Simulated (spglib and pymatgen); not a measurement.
Space group Fm-3m (No. 225); a = b = c = 10.247 Å, α = β = γ = 90.00°

```tsv
atom	site	symmetry	x	y	z
Rb	8c	-43m	0.2500	0.2500	0.2500
In	4a	m-3m	0.0000	0.0000	0.0000
Cu	4b	m-3m	0.5000	0.5000	0.5000
Cl	24e	4m.m	0.0000	0.0000	0.2526
```

Task: Generate every atomic position in the conventional cell.

Result: 40 atoms, in fractional coordinates:

| atom | x | y | z |
|---|---|---|---|
| Rb | 0.2500 | 0.2500 | 0.2500 |
| Rb | 0.2500 | 0.2500 | 0.7500 |
| Rb | 0.2500 | 0.7500 | 0.2500 |
| Rb | 0.2500 | 0.7500 | 0.7500 |
| Rb | 0.7500 | 0.2500 | 0.2500 |
| Rb | 0.7500 | 0.2500 | 0.7500 |
| Rb | 0.7500 | 0.7500 | 0.2500 |
| Rb | 0.7500 | 0.7500 | 0.7500 |
| In | 0.0000 | 0.0000 | 0.0000 |
| In | 0.0000 | 0.5000 | 0.5000 |
| In | 0.5000 | 0.0000 | 0.5000 |
| In | 0.5000 | 0.5000 | 0.0000 |
| Cu | 0.0000 | 0.0000 | 0.5000 |
| Cu | 0.0000 | 0.5000 | 0.0000 |
| Cu | 0.5000 | 0.0000 | 0.0000 |
| Cu | 0.5000 | 0.5000 | 0.5000 |
| Cl | 0.0000 | 0.0000 | 0.2526 |
| Cl | 0.0000 | 0.0000 | 0.7474 |
| Cl | 0.0000 | 0.2474 | 0.5000 |
| Cl | 0.0000 | 0.2526 | 0.0000 |
| Cl | 0.0000 | 0.5000 | 0.2474 |
| Cl | 0.0000 | 0.5000 | 0.7526 |
| Cl | 0.0000 | 0.7474 | 0.0000 |
| Cl | 0.0000 | 0.7526 | 0.5000 |
| Cl | 0.2474 | 0.0000 | 0.5000 |
| Cl | 0.2474 | 0.5000 | 0.0000 |
| Cl | 0.2526 | 0.0000 | 0.0000 |
| Cl | 0.2526 | 0.5000 | 0.5000 |
| Cl | 0.5000 | 0.0000 | 0.2474 |
| Cl | 0.5000 | 0.0000 | 0.7526 |
| Cl | 0.5000 | 0.2474 | 0.0000 |
| Cl | 0.5000 | 0.2526 | 0.5000 |
| Cl | 0.5000 | 0.5000 | 0.2526 |
| Cl | 0.5000 | 0.5000 | 0.7474 |
| Cl | 0.5000 | 0.7474 | 0.5000 |
| Cl | 0.5000 | 0.7526 | 0.0000 |
| Cl | 0.7474 | 0.0000 | 0.0000 |
| Cl | 0.7474 | 0.5000 | 0.5000 |
| Cl | 0.7526 | 0.0000 | 0.5000 |
| Cl | 0.7526 | 0.5000 | 0.0000 |

The structure is the DFT-relaxed one (GGA, GGA+U or r2SCAN) of Materials Project entry mp-1113598. Analysis: spglib and pymatgen, 0.01 Å.
